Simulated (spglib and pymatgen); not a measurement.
# Sr(MgBi)₂: one structure

Space group P-3m1 (No. 164); a = b = 4.830 Å, c = 7.983 Å, α = β = 90.00°, γ = 120.00°

| atom | site | symmetry | x | y | z |
|---|---|---|---|---|---|
| Sr | 1a | -3m. | 0.0000 | 0.0000 | 0.0000 |
| Mg | 2d | 3m. | 0.6667 | 0.3333 | 0.3750 |
| Bi | 2d | 3m. | 0.3333 | 0.6667 | 0.2533 |

Q: List the spots of the zero-order Laue zone for the beam along [210].

A: one of each Friedel pair, out to 0.83 1/Å (kinematic intensities, thin crystal, no double diffraction; above 0.5 % of the strongest):

```json
[
 {"hkl": "001", "g (1/Å)": "0.125", "d (Å)": "7.983", "I (%)": "2.8"},
 {"hkl": "002", "g (1/Å)": "0.251", "d (Å)": "3.991", "I (%)": "30"},
 {"hkl": "003", "g (1/Å)": "0.376", "d (Å)": "2.661", "I (%)": "15"},
 {"hkl": "1 -2 0", "g (1/Å)": "0.414", "d (Å)": "2.415", "I (%)": "100"},
 {"hkl": "1 -2 2", "g (1/Å)": "0.484", "d (Å)": "2.066", "I (%)": "16"},
 {"hkl": "1 -2 -2", "g (1/Å)": "0.484", "d (Å)": "2.066", "I (%)": "16"},
 {"hkl": "004", "g (1/Å)": "0.501", "d (Å)": "1.996", "I (%)": "34"},
 {"hkl": "1 -2 3", "g (1/Å)": "0.559", "d (Å)": "1.788", "I (%)": "6.7"},
 {"hkl": "1 -2 -3", "g (1/Å)": "0.559", "d (Å)": "1.788", "I (%)": "6.7"},
 {"hkl": "005", "g (1/Å)": "0.626", "d (Å)": "1.597", "I (%)": "2.4"},
 {"hkl": "1 -2 4", "g (1/Å)": "0.650", "d (Å)": "1.538", "I (%)": "22"},
 {"hkl": "1 -2 -4", "g (1/Å)": "0.650", "d (Å)": "1.538", "I (%)": "22"},
 {"hkl": "1 -2 5", "g (1/Å)": "0.751", "d (Å)": "1.332", "I (%)": "1.6"},
 {"hkl": "1 -2 -5", "g (1/Å)": "0.751", "d (Å)": "1.332", "I (%)": "1.6"},
 {"hkl": "006", "g (1/Å)": "0.752", "d (Å)": "1.330", "I (%)": "7.0"},
 {"hkl": "2 -4 0", "g (1/Å)": "0.828", "d (Å)": "1.207", "I (%)": "26"}
]
```

Structure: Materials Project mp-1069695, relaxed with DFT. Analysis: spglib and pymatgen, 0.01 Å.
